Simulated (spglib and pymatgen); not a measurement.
This cell was written in a non-standard basis with a shifted origin.

```
ZrGeIr
1.0
   -6.60732    -4.04428    -7.54252
    0.00000     4.04428     0.00000
    6.60732    -4.04428     0.00000
Ge Ir Zr
4 4 4
Direct
  0.76751   0.24057   0.04071
  0.26751   0.69879   0.49893
  0.03327   0.27209   0.80647
  0.53327   0.73031   0.26469
  0.58459   0.45270   0.93576
  0.08459   0.75498   0.23804
  0.21619   0.21590   0.06736
  0.71619   0.51818   0.36964
  0.96322   0.34168   0.44611
  0.33756   0.62920   0.85929
  0.83756   0.59036   0.82045
  0.46322   0.38052   0.48495
```

Question: Determine the space group and list the independent atoms.

Answer: Orthorhombic, point group mmm, Pearson symbol oP12; the primitive cell holds 12 atoms. Sites, in one of the equivalent choices of origin:

Space group Pnma (No. 62); a = 6.607 Å, b = 4.044 Å, c = 7.543 Å, α = β = γ = 90.00°

| atom | site | symmetry | x | y | z |
|---|---|---|---|---|---|
| Zr | 4c | .m. | 0.0194 | 0.2500 | 0.1872 |
| Ge | 4c | .m. | 0.2291 | 0.7500 | 0.3829 |
| Ir | 4c | .m. | 0.1511 | 0.2500 | 0.5658 |

Coordinates from mp-1095472 of the Materials Project (computed, not measured). Worked out with spglib and pymatgen to 0.01 Å.
